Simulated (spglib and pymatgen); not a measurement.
```
Er2InPd2
1.0
    7.69302     0.00000     0.00000
    0.00000     7.69302     0.00000
    0.00000     0.00000     3.59888
Er In Pd
4 2 4
Direct
  0.82751   0.32751   0.50000
  0.17249   0.67249   0.50000
  0.67249   0.82751   0.50000
  0.32751   0.17249   0.50000
  0.00000   0.00000   0.00000
  0.50000   0.50000   0.00000
  0.12829   0.37171   0.00000
  0.87171   0.62829   0.00000
  0.62829   0.12829   0.00000
  0.37171   0.87171   0.00000
```

Task: Determine the space group and list the independent atoms.

Result: Tetragonal, point group 4/mmm, Pearson symbol tP10; the primitive cell holds 10 atoms. Sites, in one of the equivalent choices of origin:

Space group P4/mbm (No. 127); a = b = 7.6930 Å, c = 3.5989 Å, α = β = γ = 90.00°

```csv
atom,site,symmetry,x,y,z
Er,4h,m.2m,0.3275,0.1725,0.5000
In,2a,4/m..,0.0000,0.0000,0.0000
Pd,4g,m.2m,0.1283,0.3717,0.0000
```

The structure is the DFT-relaxed one (GGA, GGA+U or r2SCAN) of Materials Project entry mp-12689. By spglib and pymatgen, symprec 0.01 Å.
